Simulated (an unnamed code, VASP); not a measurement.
# Cross-check of TePb between VASP and the unnamed code

Aim: how closely do two programs agree when they are given the same cell, functional and k mesh?

Method: plane waves, with VASP 6.6.1 beside it; zone-centre phonons at PBEsol with D3(BJ), in the unnamed code.

### 1. Starting point

Symmetry: Fm-3m, No. 225, cubic system. Conventional cell: a = 6.353 Å, b = 6.353 Å, c = 6.353 Å, α = 90.00°, β = 90.00°, γ = 90.00°. Nearest to Pb lie 6 Te at 3.18 Å. Te has 6 Pb at 3.18 Å nearest. Farther neighbours and most contacts between anions are not listed.

As a file:

```cif
data_structure
_symmetry_space_group_name_H-M 'P 1'
_symmetry_Int_Tables_number 1
_cell_length_a 4.4920
_cell_length_b 4.4920
_cell_length_c 4.4920
_cell_angle_alpha 60.000
_cell_angle_beta 60.000
_cell_angle_gamma 60.000
_cell_volume 64.09
loop_
_atom_site_label
_atom_site_type_symbol
_atom_site_fract_x
_atom_site_fract_y
_atom_site_fract_z
_atom_site_occupancy
Pb1 Pb 0.00000 0.00000 0.00000 1
Te2 Te 0.50000 0.50000 0.50000 1
```

### 2. VASP: zone-centre phonons, PBEsol with D3(BJ)

Second derivatives magnify differences that forces hide, and they need a tight electronic threshold.

Lines of VASP's logs that name or quote its potential files are left out.

File INCAR:

```
SYSTEM = TePb
PREC = Accurate
ENCUT = 450
EDIFF = 1E-08
NELM = 100
ISMEAR = 0
SIGMA = 0.03
LREAL = .FALSE.
ALGO = Normal
GGA = PS
IVDW = 12
NBANDS = 16
LORBIT = 11
LWAVE = .FALSE.
LCHARG = .FALSE.
KPAR = 2
IBRION = 6
NFREE = 2
POTIM = 0.015
NSW = 1
ISIF = 2
```

File POSCAR:

```
TePb
1.0
    0.0000000000      3.1763091138      3.1763091138
    3.1763091138      0.0000000000      3.1763091138
    3.1763091138      3.1763091138      0.0000000000
Pb Te
1 1
Direct
    0.0000000000      0.0000000000      0.0000000000
    0.5000000000      0.5000000000      0.5000000000
```

File KPOINTS:

```
Automatic mesh
0
Gamma
6 6 6
0 0 0
```

The projector-augmented-wave data sets are Pb_d and Te (PBE family, release 64).

Command:

```bash
$ mpirun -np 2 vasp_std
```

Numbers of over 12 decimals in the logs are rounded to 6 here.

Output:

```text
[banner, memory and clock lines left out]
running    2 mpi-ranks, on    1 nodes
 distrk:  each k-point on    1 cores,    2 groups
 distr:  one band on    1 cores,    1 groups

 POSCAR found type information on POSCAR PbTe
 POSCAR found :  2 types and       2 ions
|                                                                             |
|               ----> ADVICE to this user running VASP <----                  |
|                                                                             |
|     You enforced a specific xc type in the INCAR file but a different       |
|     [... a line on the potential file left out ...]
|     I HOPE YOU KNOW WHAT YOU ARE DOING!                                     |
|                                                                             |

 LDA part: xc-table for (Slater+PW92), standard interpolation
 POSCAR, INCAR and KPOINTS ok, starting setup
 FFT: planning ... GRIDC
 FFT: planning ... GRID_SOFT
 FFT: planning ... GRID
 WAVECAR not read
 entering main loop
       N       E                     dE             d eps       ncg     rms          rms(c)
DAV:   1     0.145443959459E+03    0.14544E+03   -0.86572E+03   512   0.109E+03
DAV:   2     0.108432110786E+01   -0.14436E+03   -0.14084E+03   544   0.296E+02
DAV:   3    -0.812098392495E+01   -0.92053E+01   -0.91037E+01   704   0.802E+01
DAV:   4    -0.833870061736E+01   -0.21772E+00   -0.21768E+00   592   0.151E+01
DAV:   5    -0.834513049968E+01   -0.64299E-02   -0.64298E-02   784   0.212E+00    0.388E+00
DAV:   6    -0.824780589164E+01    0.97325E-01   -0.21092E-01   744   0.380E+00    0.242E+00
DAV:   7    -0.824197395018E+01    0.58319E-02   -0.69462E-02   672   0.154E+00    0.882E-01
DAV:   8    -0.824197376984E+01    0.18033E-06   -0.79512E-03   672   0.930E-01    0.143E-01
DAV:   9    -0.824197773070E+01   -0.39609E-05   -0.71109E-04   768   0.288E-01    0.359E-02
DAV:  10    -0.824197546732E+01    0.22634E-05   -0.68741E-05   696   0.772E-02    0.197E-02
DAV:  11    -0.824197748744E+01   -0.20201E-05   -0.17997E-05   680   0.341E-02    0.156E-02
DAV:  12    -0.824197735837E+01    0.12907E-06   -0.12521E-06   616   0.642E-03    0.900E-03
DAV:  13    -0.824197714317E+01    0.21519E-06   -0.19892E-07   664   0.327E-03    0.297E-03
DAV:  14    -0.824197718399E+01   -0.40815E-07   -0.14825E-07   768   0.403E-03    0.109E-03
DAV:  15    -0.824197719177E+01   -0.77778E-08   -0.10352E-08   440   0.829E-04
   1 F= -.90919544E+01 E0= -.90919544E+01  d E =-.433537E-24
[...]
2 F= -.90918697E+01 E0= -.90918697E+01  d E =-.372657E-24
[...]
3 F= -.90918697E+01 E0= -.90918697E+01  d E =-.373155E-24
[...]
4 F= -.90918708E+01 E0= -.90918708E+01  d E =-.373011E-24
 Finite differences progress:
  Degree of freedom:   2/  2
  Displacement:        1/  2
  Total:               3/  4
 bond charge predicted
       N       E                     dE             d eps       ncg     rms          rms(c)
DAV:   1    -0.824101714928E+01    0.87560E-03   -0.36095E-01   968   0.217E+00    0.106E-01
DAV:   2    -0.824191272999E+01   -0.89558E-03   -0.96331E-03  1224   0.537E-01    0.416E-02
DAV:   3    -0.824189352816E+01    0.19202E-04   -0.17296E-04  1232   0.819E-02    0.247E-02
DAV:   4    -0.824189277137E+01    0.75680E-06   -0.28184E-05  1304   0.285E-02    0.112E-02
DAV:   5    -0.824189274715E+01    0.24215E-07   -0.31814E-06  1144   0.945E-03    0.820E-03
DAV:   6    -0.824189276207E+01   -0.14916E-07   -0.17703E-07  1360   0.239E-03    0.799E-03
DAV:   7    -0.824189277634E+01   -0.14273E-07   -0.61782E-08  1240   0.219E-03    0.443E-03
DAV:   8    -0.824189279137E+01   -0.15028E-07   -0.27889E-08  1128   0.122E-03    0.224E-03
DAV:   9    -0.824189276482E+01    0.26551E-07   -0.21633E-08   880   0.139E-03    0.131E-03
DAV:  10    -0.824189275402E+01    0.10797E-07   -0.23355E-08  1048   0.895E-04    0.604E-04
DAV:  11    -0.824189275411E+01   -0.92314E-10   -0.13389E-09   600   0.277E-04
   5 F= -.90918708E+01 E0= -.90918708E+01  d E =-.376294E-24
 Finite differences progress:
  Degree of freedom:   2/  2
  Displacement:        2/  2
  Total:               4/  4
```

Hardware: 2 MPI ranks of AMD EPYC 9R45 (Zen 5), shared host.

OUTCAR, selected parts (step 2):

```text
ion  position               nearest neighbor table
   1  0.000  0.000  0.000-   2 3.18   2 3.18   2 3.18   2 3.18   2 3.18   2 3.18
   2  0.500  0.500  0.500-   1 3.18   1 3.18   1 3.18   1 3.18   1 3.18   1 3.18

  LATTYP: Found a face centered cubic cell.
 ALAT       =     6.3526182276

 Subroutine GETGRP returns: Found 48 space group operations
 (whereof 48 operations were pure point group operations)

The static configuration has the point symmetry O_h .

 Found     16 irreducible k-points:

   k-points           NKPTS =     16   k-points in BZ     NKDIM =     16   number of bands    NBANDS=     16

   dimension x,y,z NGX =    32 NGY =   32 NGZ =   32
   dimension x,y,z NGXF=    64 NGYF=   64 NGZF=   64

   ENCUT  =  450.0 eV  33.07 Ry    5.75 a.u.   7.77  7.77  7.77*2*pi/ulx,y,z

   NELECT =      20.0000    total number of electrons

 k-points in reciprocal lattice and weights: Automatic mesh
   0.00000000  0.00000000  0.00000000       0.005
   0.16666667  0.00000000  0.00000000       0.037
   0.33333333  0.00000000  0.00000000       0.037
   0.50000000  0.00000000  0.00000000       0.019
   0.16666667  0.16666667  0.00000000       0.028
   0.33333333  0.16666667  0.00000000       0.111
   0.50000000  0.16666667  0.00000000       0.111
  -0.33333333  0.16666667  0.00000000       0.111
  -0.16666667  0.16666667  0.00000000       0.056
[...]
-0.33333333  0.33333333  0.16666667       0.111
  -0.33333333  0.50000000  0.16666667       0.056

 Edisp (eV)   -0.84998

 average (electrostatic) potential at core
       1 -90.8685       2 -87.6393

 E-fermi :   6.3622

 k-point     1 :       0.0000    0.0000    0.0000
  band No.  band energies     occupation
    ...
      6      -6.3359      2.00000
      7       0.6590      2.00000
      8       4.6051      2.00000
      9       4.6056      2.00000
     10       4.6056      2.00000
     11      10.2474      0.00000
     12      10.2474      0.00000
     13      10.2494      0.00000
     14      11.7769      0.00000
     15      11.7783      0.00000
    ...

 k-point     2 :       0.1667    0.0000    0.0000
  band No.  band energies     occupation
    ...
      6      -6.0809      2.00000
      7      -0.2003      2.00000
      8       4.6818      2.00000
      9       4.6823      2.00000
     10       5.0851      2.00000
     11       8.9884      0.00000
     12       9.2387      0.00000
     13       9.2402      0.00000
     14      11.5954      0.00000
     15      12.3081      0.00000
    ...

 k-point     3 :       0.3333    0.0000    0.0000
  band No.  band energies     occupation
    ...
      6      -5.3773      2.00000
      7      -1.7786      2.00000
      8       4.9134      2.00000
      9       4.9141      2.00000
     10       5.7253      2.00000
     11       7.4934      0.00000
     12       7.8705      0.00000
     13       7.8716      0.00000
     14      12.6127      0.00000
     15      13.7174      0.00000
    ...

 Edisp (eV)   -0.84998

  Total       0.00124    -0.00318    -0.00318     0.00000     0.00000    -0.00000
  in kB       0.03110    -0.07955    -0.07955     0.00000     0.00000    -0.00000
  external pressure =       -0.04 kB  Pullay stress =        0.00 kB

  energy-cutoff  :      450.00
  volume of cell :       64.09
      direct lattice vectors                 reciprocal lattice vectors
     0.000000000  3.176309114  3.176309114    -0.157415410  0.157415410  0.157415410
     3.176309114  0.000000000  3.176309114     0.157415410 -0.157415410  0.157415410
     3.176309114  3.176309114  0.000000000     0.157415410  0.157415410 -0.157415410

 POSITION                                       TOTAL-FORCE (eV/Angst)
 -----------------------------------------------------------------------------------
      0.00000      0.00000      0.00000        -0.011155      0.000000      0.000000
      3.16131      3.17631      3.17631         0.011155      0.000000      0.000000
 -----------------------------------------------------------------------------------
    total drift:                                0.000073      0.000000      0.000000

  FREE ENERGIE OF THE ION-ELECTRON SYSTEM (eV)
  ---------------------------------------------------
  free  energy   TOTEN  =        -9.0918708212 eV

  energy  without entropy=       -9.0918708212  energy(sigma->0) =       -9.09187082

 Eigenvectors and eigenvalues of the dynamical matrix
 ----------------------------------------------------

   1 f  =    1.518676 THz     9.542125 2PiTHz   50.657591 cm-1     6.280738 meV
             X         Y         Z           dx          dy          dz
      0.000000  0.000000  0.000000     0.000000    0.619797    0.000000
      3.176309  3.176309  3.176309     0.000000   -0.784762    0.000000

   2 f  =    1.518676 THz     9.542125 2PiTHz   50.657591 cm-1     6.280738 meV
             X         Y         Z           dx          dy          dz
      0.000000  0.000000  0.000000    -0.619797    0.000000    0.000000
      3.176309  3.176309  3.176309     0.784762    0.000000    0.000000

   3 f  =    1.518676 THz     9.542125 2PiTHz   50.657591 cm-1     6.280738 meV
             X         Y         Z           dx          dy          dz
      0.000000  0.000000  0.000000     0.000000    0.000000   -0.619797
      3.176309  3.176309  3.176309     0.000000    0.000000    0.784762

   4 f/i=    0.004727 THz     0.029703 2PiTHz    0.157686 cm-1     0.019551 meV
             X         Y         Z           dx          dy          dz
      0.000000  0.000000  0.000000     0.784762    0.000000    0.000000
      3.176309  3.176309  3.176309     0.619797    0.000000    0.000000

   5 f/i=    0.004727 THz     0.029703 2PiTHz    0.157686 cm-1     0.019551 meV
             X         Y         Z           dx          dy          dz
      0.000000  0.000000  0.000000     0.000000   -0.784762    0.000000
      3.176309  3.176309  3.176309     0.000000   -0.619797    0.000000

   6 f/i=    0.004727 THz     0.029703 2PiTHz    0.157686 cm-1     0.019551 meV
             X         Y         Z           dx          dy          dz
      0.000000  0.000000  0.000000     0.000000    0.000000    0.784762
      3.176309  3.176309  3.176309     0.000000    0.000000    0.619797

 ELASTIC MODULI CONTR FROM IONIC RELAXATION (kBar)
 Direction    XX          YY          ZZ          XY          YZ          ZX
 --------------------------------------------------------------------------------
 XX           0.0000      0.0000      0.0000      0.0000      0.0000      0.0000
 YY           0.0000      0.0000      0.0000      0.0000      0.0000      0.0000
 ZZ           0.0000      0.0000      0.0000      0.0000      0.0000      0.0000
 XY           0.0000      0.0000      0.0000      0.0000      0.0000      0.0000
 YZ           0.0000      0.0000      0.0000      0.0000      0.0000      0.0000
 ZX           0.0000      0.0000      0.0000      0.0000      0.0000      0.0000
 --------------------------------------------------------------------------------

 total charge
# of ion       s       p       d       tot
------------------------------------------
    1        1.446   0.615   9.834  11.895
    2        1.379   2.000   0.023   3.401
--------------------------------------------------
tot          2.825   2.615   9.857  15.296

[... 3 further parts left out ...]
```

The last energy, forces, stress and levels in OUTCAR belong to the last displaced cell, not to the cell of POSCAR.

### 3. The unnamed code: zone-centre phonons, PBEsol with D3(BJ)

The unnamed code runs on its default PAW (the set named soft_2) files.

The same cell, functional, mesh and smearing now go to the unnamed code, which takes its cutoff from its data sets.

File input.yaml:

```yaml
crystal:
  lattice:
    - [0.0, 3.1763091138, 3.1763091138]
    - [3.1763091138, 0.0, 3.1763091138]
    - [3.1763091138, 3.1763091138, 0.0]
  atoms:
    - { symbol: Pb, position: [0.0, 0.0, 0.0] }
    - { symbol: Te, position: [0.5, 0.5, 0.5] }
hamiltonian:
  xc: pbesol
  pseudopotentials: { kind: paw }
  dispersion: d3bj
kpoints:
  mp_grid: { grid: [6, 6, 6] }
scf:
  occupations: { method: gaussian, width: 0.03 }
phonons:
  method: dfpt
  qpoints: [[0, 0, 0]]
```

Command:

```bash
$ dft run input.yaml --threads 4 --pin off --max-ram 9216MiB --backend cpu --events-out ev --progress --plain --runs-dir out
```

Output:

```text
Engine: dft, aarch64-unknown-linux-gnu
Pseudopotentials: kind: paw
Pseudopotential: Pb, paw, valence charge 14, recommended cutoff 420 eV (normal), Pb.paw
Pseudopotential: Te, paw, valence charge 16, recommended cutoff 420 eV (normal), Te.paw
Functional definition: PBEsol
  exchange = pbesol_x
  correlation = pbesol_c
Crystal: 2 atoms, lattice volume = 64.091 Å³
Basis set: ecut = 420 eV, 1243 PW (Γ), exchange–correlation on 64×64×64 points (8 copies of the dense FFT grid, shifted against one another)
Bands: 19, of which v1, the nominal top of the filled ones, is band 15 counted from 1 (14 counted from 0)
Symmetry: 48 space group operations
k-points: 30 of 216 (irreducible under 8 space group operations, time reversal used)
Non-local potential: Pb, projectors of the file, l = 0: 2, l = 1: 2, l = 2: 2, l = 3: 2
Non-local potential: Te, projectors of the file, l = 0: 2, l = 1: 2, l = 2: 2, l = 3: 2
PAW form: soft (Blöchl's): semilocal exchange-correlation on the pseudo side does not see the compensation charge
PAW frozen core: Pb, regenerated for the run's functional, and the local potential with it (the file was generated under x = pbe(κ = 0.804, μ = 0.219515), c = pbe(β = 0.066725))
PAW frozen core: Te, regenerated for the run's functional, and the local potential with it (the file was generated under x = pbe(κ = 0.804, μ = 0.219515), c = pbe(β = 0.066725))
PAW one-centre angular grid: Pb, 590 points (default); XC on 64 Gauss nodes
PAW one-centre angular grid: Te, 590 points (default); XC on 64 Gauss nodes
Initial density: superposition of atomic densities (neutral atoms: chi_scale 0, normalization atom), corrected by the library's trained network
Initial wavefunctions: pseudopotential atomic-orbital guess
Functional: x = pbesol(κ = 0.804, μ = 0.123457), c = pbesol(β = 0.046)
SCF iter   1: F=—  HF=-18658.026815 eV  |F-HF|=—  |Δ(HF+E_count)|=         —  Δρ=2.12e-3  dr2=4.13e-3  ethr=1.77e-3  ⟨swp⟩=6.8  Hψ=3061  notcnv=0
preconditioner: auto → none  [insulator: Δε(μ)=0.533 eV  Ē_g=14.810 eV  σ=0.030 eV  W_gap=1.00  n_scr=14 (ndim 8)  ℏωp=20.7 eV  f_vac=0.009  D(μ)=0.00/eV (n_scr^D=0)  ε∞_Penn≈3.0]
SCF iter   2: F=—  HF=-18658.023342 eV  |F-HF|=—  |Δ(HF+E_count)|=   3.47e-3  Δρ=8.65e-4  dr2=4.29e-4  ethr=1.38e-5  ⟨swp⟩=2.3  Hψ=1324  notcnv=0
SCF iter   3: F=—  HF=-18658.023301 eV  |F-HF|=—  |Δ(HF+E_count)|=   4.16e-5  Δρ=2.99e-4  dr2=4.86e-5  ethr=1.43e-6  ⟨swp⟩=2.0  Hψ=857  notcnv=0
SCF iter   4: F=—  HF=-18658.023313 eV  |F-HF|=—  |Δ(HF+E_count)|=   1.21e-5  Δρ=1.15e-4  dr2=5.21e-6  ethr=1.62e-7  ⟨swp⟩=2.0  Hψ=703  notcnv=0
SCF iter   5: F=—  HF=-18658.023315 eV  |F-HF|=—  |Δ(HF+E_count)|=   2.01e-6  Δρ=1.43e-5  dr2=1.43e-7  ethr=1.74e-8  ⟨swp⟩=2.1  Hψ=869  notcnv=0
SCF iter   6: F=—  HF=-18658.023317 eV  |F-HF|=—  |Δ(HF+E_count)|=   2.08e-6  Δρ=2.53e-6  dr2=3.57e-9  ethr=4.76e-10  ⟨swp⟩=2.4  Hψ=966  notcnv=0
SCF iter   7: F=—  HF=-18658.023317 eV  |F-HF|=—  |Δ(HF+E_count)|=   1.09e-9  Δρ=6.63e-7  dr2=1.79e-10  ethr=1.19e-11  ⟨swp⟩=2.0  Hψ=1020  notcnv=0
SCF iter   8: F=—  HF=-18658.023317 eV  |F-HF|=—  |Δ(HF+E_count)|=  1.13e-10  Δρ=3.07e-7  dr2=4.66e-11  ethr=1.00e-12  ⟨swp⟩=2.0  Hψ=954  notcnv=0
SCF iter   9: F=-18658.023317 eV  HF=-18658.023317 eV  |F-HF|=3.64e-12  |Δ(HF+E_count)|=  3.27e-11  Δρ=1.72e-8  dr2=2.09e-13  ethr=1.00e-12  ⟨swp⟩=5.1  Hψ=2900  notcnv=0
SCF 1 converged in 9 iterations: F = -18658.023317 eV  dr2 = 2.09e-13
  greatest PAW one-centre occupation: 0.998 electrons in one spin orbital (limit 2), on the Te atom at site 1 (counted from 0), in its partial waves of l = 2
DFPT response loops at Γ: preconditioner auto → none (the input reference at scf.mixing.eps_inf says where Resta's filter doesn't serve); β = 0.50; Broyden in place of MSR1
SCF converged after 9 iterations
Free energy (F): -18658.023317 eV
Harris-Foulkes:  -18658.023317 eV  (|F-HF|=3.64e-12)
Internal energy: -18658.023317 eV  (E = F + TS)
E sigma→0 (E₀):  -18658.023317 eV
Fermi energy:    9.663639 eV
--- Per-component energies (eV) ---
  E_band       = -300.220672
  E_kinetic    = 470.144240
  E_local      = -2311.890806  (includes V_loc(G=0)·N_el)
  E_nonlocal   = 44.369864
  E_hartree    = 1224.451174
  E_xc         = -343.483596
  E_vxc        = -238.235456  (∫ρ·V_xc dr)
  E_paw        = -14839.158912  (= ΣΔE_a)
  E_vpaw       = -713.510667  (= ΣTr[D̂ρ^β])
  E_aug_tail   = -0.000167  (compensation charges beyond the density's cutoff)
  E_ewald      = -2902.041801
  E_disp       = -0.850245  (pairwise vdW)
  E_core_change = 0.436932  (= ΣΔE_core)
  E_smearing   = -0.000000  (= −TS)
  E_closure    = 0.000000  (closes the sum)
  Σ components = -18658.023317   (vs F -18658.023317, Δ=0.00e0)
--- Band table (eV; the first three rows and the last of 30) ---
  k-point 0: bands = [... 11 lower, 3.8928, 7.8353, 7.8353, 7.8353, 13.4820, 13.4820, 13.4820, 15.0346]
  k-point 1: bands = [... 11 lower, 3.0348, 7.9118, 7.9118, 8.3159, 12.2232, 12.4755, 12.4755, 14.8390]
  k-point 2: bands = [... 11 lower, 1.4604, 8.1432, 8.1432, 8.9583, 10.7267, 11.1075, 11.1075, 15.8516]
  k-point 29: bands = [... 11 lower, 1.3688, 4.7930, 5.6730, 7.9609, 12.1772, 13.4965, 15.4756, 15.5790]
--- Phonons (Γ-DFPT): 2 representative perturbations + reference, on 30 of 216 k-points (Σ response iterations 6) ---
  k mesh reduced under 8 symmetry operations, with k and −k counted as one. Each operation leaves every solved perturbation unchanged. A smaller set is not used because it would not reduce the number of displacements times k-points to solve
  ASR residual: 3.474e-5 → 0.000e0 eV/Å²; symmetrization residual: 1.452e-5 eV/Å²
  pairwise dispersion correction: d3bj (s6 = 1.0, s8 = 2.9491, a1 = 0.4466, a2_bohr = 6.1742), with the weights of each atom's references fixed at the reference crystal's, and the forces and stress that the weights' published response gives there kept as a pressure on the atom's counted neighbours (hamiltonian.dispersion)
  ASR residual per site (eV/Å²): 3.47e-5 3.68e-6
  Γ frequencies (cm⁻¹): 0.00 0.00 0.00 49.75 49.75 49.75
  non-analytic LO–TO correction: not included (Born effective charges unavailable; polar crystals: no LO–TO splitting at Γ)
--- Phonons (arbitrary-q DFPT): 1 explicit q-point ---
  q = [0, 0, 0] (of the zone-centre solve; hermiticity 4.04e-5, symmetrization 2.93e-12): -0.00 -0.00 -0.00 49.75 49.75 49.75
  sum rule: each row above includes the acoustic sum rule's correction from the zone centre's row sums; it moved no ω² by more than (0.21 cm⁻¹)²
```

Run time: 2.8 s. Hardware: 4 threads of Arm Neoverse V2, shared host; peak memory 0.38 GiB.

Reading the cycles: dr2 is the Hartree energy of the density residual (eV), the measure of convergence; HF is the Harris–Foulkes estimate of the energy, which meets the free energy F at convergence.

### 4. Differences

Known differences besides the PAW data sets themselves: the data sets hold 30 valence electrons in the unnamed code (default PAW (the set named soft_2) files) and 20 in VASP; the cutoff is 420 eV in the unnamed code and 450 eV in VASP; the unnamed code makes its cores anew for this functional, VASP keeps those of its PBE data sets; VASP leaves aspherical gradient terms in its spheres out (LASPH is not set), the unnamed code keeps them; the unnamed code takes the dispersion share of the force constants at frozen C6 weights, VASP differentiates the full forces; VASP uses finite displacements, the unnamed code perturbation theory. Total energies have different zeros and are not compared.

Compared:

```csv
quantity,unnamed code,VASP,difference
mode 4 to 6 (cm⁻¹),49.8,50.7,-1.79 %
```

### 5. Summary of results

```
difference in mode 4 to 6 (zone-centre phonons, PBEsol with D3(BJ)) : -1.8 %
```

In words: The difference in mode 4 to 6 is -1.8 % (zone-centre phonons, PBEsol with D3(BJ)), within the 3 % picked in this series as the mark of a large difference. How closely two codes agree says nothing of how well the functional describes the real material.

[Lines on the potential files, build, host, timing and source positions are cut from VASP's logs without a mark.]

[Logs are printed without paths, hosts, clocks, repeated set-up lines and the standing remarks that a program may print on its own settings, such as how far it seeks lower states.]

[Hosts, paths, dates, database ids (printed as entryN), source tags and the programs' standing remarks are cut or masked in the printed files.]
